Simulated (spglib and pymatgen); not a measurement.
# Ta$_{2}$Ni$_{3}$Se$_{8}$ in Pbam

```cif
data_Ni6Se16Ta4
_chemical_formula_sum 'Ta4 Ni6 Se16'
_space_group_name_H-M_alt 'Pbam'
_space_group_IT_number 55
_space_group_name_Hall '-P 2 2ab'
_cell_length_a 10.72995
_cell_length_b 14.93684
_cell_length_c 3.47354
_cell_angle_alpha 90.000
_cell_angle_beta 90.000
_cell_angle_gamma 90.000
loop_
_atom_site_label
_atom_site_type_symbol
_atom_site_symmetry_multiplicity
_atom_site_Wyckoff_symbol
_atom_site_fract_x
_atom_site_fract_y
_atom_site_fract_z
_atom_site_occupancy
Ta1 Ta 4 h 0.19596 0.12362 0.50000 1
Ni1 Ni 2 a 0.00000 0.00000 0.00000 1
Ni2 Ni 4 g 0.35785 0.22558 0.00000 1
Se1 Se 4 g 0.28342 0.49598 0.00000 1
Se2 Se 4 g 0.01983 0.15567 0.00000 1
Se3 Se 4 h 0.23842 0.28983 0.50000 1
Se4 Se 4 h 0.43309 0.13285 0.50000 1
```

Question: Do the factor-group analysis of the Γ-point phonons.

Answer: Point group mmm, 26 atoms in the primitive cell, 78 modes. Γ = 12Ag + 12B1g + 6B2g + 6B3g + 7Au + 7B1u + 14B2u + 14B3u. Acoustic: B1u + B2u + B3u. IR active: 6B1u + 13B2u + 13B3u. Raman active: 12Ag + 12B1g + 6B2g + 6B3g. Silent: 7Au. (Labels as in phonopy's character tables, standard setting.)

Structure: Materials Project mp-541509, relaxed with DFT. Analysis: spglib and pymatgen, 0.01 Å.
